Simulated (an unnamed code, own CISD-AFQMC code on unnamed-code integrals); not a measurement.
H4Si2, SMILES `[SiH2]=[SiH2]` (excited triplet) (charge 0, multiplicity 3). This triplet is an excited state, 1.08 eV above the relaxed singlet at the level composite: frozen-core CCSD(T) with HF/cc-pVQZ and the correlation energy extrapolated as X^-3 from cc-pVTZ and cc-pVQZ, plus CCSDT(Q) minus CCSD(T) in cc-pVDZ // B3LYP-D3(BJ)/def2-TZVP (unnamed code).

Z-matrix (Å, degrees):
```
Si
H 1 1.4847
H 1 1.4894 2 109.01
Si 1 2.3212 2 112.61 3 -130.58
H 4 1.4847 1 112.61 2 -162.77
H 4 1.4894 5 109.01 1 130.58
```
Charge 0, spin multiplicity 3.

Frozen-core correlation energies in cc-pVDZ at a geometry from B3LYP-D3(BJ)/def2-TZVP, on an HF energy of -580.11206 Ha (<S^2> = 2.01). Wave-function levels are from the unnamed code, the walk from an own CISD-AFQMC code on the unnamed code integrals (time step 0.005/Ha, trial state from CCSD amplitudes, largest double 0.03).

| level | correlation energy (mHa) |
|---|---|
| MP2 | -170.4 |
| CCSD | -214.2 |
| CCSD(T) | -219.6 |
| CCSDT(Q) | -221.1 |

**Question.** What correlation energy does phaseless AFQMC give, and where does it lie among these levels?

**Answer.** -220.9 ± 0.2 mHa (one standard error). AFQMC minus each level: MP2 -50.5 mHa, CCSD -6.7 mHa, CCSD(T) -1.3 mHa, CCSDT(Q) +0.2 mHa.
